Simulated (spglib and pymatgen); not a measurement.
Space group Fm-3m (No. 225); a = 11.9695 Å, b = 11.9695 Å, c = 11.9695 Å, α = 90.00°, β = 90.00°, γ = 90.00°

```json
[
 {"atom": "Cs", "site": "8c", "symmetry": "-43m", "x": "0.2500", "y": "0.2500", "z": "0.2500"},
 {"atom": "Tl", "site": "4b", "symmetry": "m-3m", "x": "0.5000", "y": "0.5000", "z": "0.5000"},
 {"atom": "Sb", "site": "4a", "symmetry": "m-3m", "x": "0.0000", "y": "0.0000", "z": "0.0000"},
 {"atom": "Br", "site": "24e", "symmetry": "4m.m", "x": "0.0000", "y": "0.0000", "z": "0.2355"}
]
```

Which lines does a powder of this crystal give with Cu Kα radiation (λ = 1.54184 Å)?

Simulated powder pattern, Cu Kα, λ = 1.54184 Å (kinematic, ideal powder, no thermal factors, no anomalous dispersion; the 30 strongest lines at most, above 1 %, up to 2θ = 90°):

| 2θ (°) | d (Å) | I/Imax (%) | hkl |
|---|---|---|---|
| 14.80 | 5.985 | 25 | (200) |
| 20.99 | 4.232 | 74 | (220) |
| 24.67 | 3.609 | 5.0 | (311) |
| 25.78 | 3.455 | 31 | (222) |
| 29.86 | 2.992 | 100 | (400) |
| 32.61 | 2.746 | 6.7 | (331) |
| 33.48 | 2.676 | 13 | (420) |
| 36.79 | 2.443 | 35 | (422) |
| 39.10 | 2.304 | 2.7 | (333)+(511) |
| 42.73 | 2.116 | 73 | (440) |
| 45.47 | 1.995 | 6.7 | (442)+(600) |
| 48.08 | 1.893 | 19 | (620) |
| 50.58 | 1.804 | 12 | (622) |
| 53.00 | 1.728 | 25 | (444) |
| 55.35 | 1.660 | 3.7 | (640) |
| 57.63 | 1.599 | 21 | (642) |
| 59.30 | 1.558 | 4.5 | (731)+(553) |
| 62.03 | 1.496 | 11 | (800) |
| 63.63 | 1.462 | 3.0 | (733) |
| 64.16 | 1.452 | 3.6 | (644)+(820) |
| 66.26 | 1.411 | 9.3 | (822)+(660) |
| 68.32 | 1.373 | 4.3 | (662) |
| 70.35 | 1.338 | 31 | (840) |
| 74.34 | 1.276 | 5.4 | (664) |
| 78.26 | 1.222 | 23 | (844) |
| 82.12 | 1.174 | 12 | (862)+(10 2 0) |
| 83.55 | 1.157 | 2.5 | (773)+(951) |
| 84.03 | 1.152 | 3.0 | (10 2 2)+(666) |
| 87.85 | 1.111 | 2.8 | (864)+(10 4 0) |
| 89.75 | 1.093 | 7.7 | (10 4 2) |

Coordinates from mp-1112108 of the Materials Project (computed, not measured). By spglib and pymatgen, symprec 0.01 Å.
